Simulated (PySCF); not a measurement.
Gas-phase reaction: 5 SiHCl = SiH₂Cl + 3 SiH + SiCl₄

Computed with PySCF and rigid-rotor harmonic-oscillator thermochemistry at 1 bar. † marks an energy on the PBE0/def2-TZVP geometry and frequencies; other levels use their own. MP2 freezes the core. 6-31G* has spherical d functions here. Open shells (unrestricted): SiH₂Cl (multiplicity 2), SiH (multiplicity 2); the rest are closed-shell singlets. Spin-orbit splitting is ignored; it lowers the true energy and changes the entropy of SiH. B3LYP is the form with VWN-RPA correlation. SiHCl, SiH₂Cl: computed as isolated molecules; such fragments, hydroxides, amides, oligomers or adducts are transient or little studied in the gas. MP2 isn't extrapolated to the basis-set limit.

```csv
level,"ΔH°(298 K), kJ"
B3LYP/6-31G*,206
B3LYP/def2-TZVP†,…
BLYP/def2-TZVP†,…
HF/6-31G*,…
M06-2X/def2-TZVP†,201
MP2/def2-TZVPP†,153
PBE/def2-SVP,195
PBE0/def2-QZVP†,…
PBE0/def2-TZVP,158
LDA/def2-TZVP†,227
```

Question: Fill in the missing entries.

Answer: 
- B3LYP/def2-TZVP†, ΔH°(298 K), kJ: 206
- BLYP/def2-TZVP†, ΔH°(298 K), kJ: 238
- HF/6-31G*, ΔH°(298 K), kJ: 37
- PBE0/def2-QZVP†, ΔH°(298 K), kJ: 160
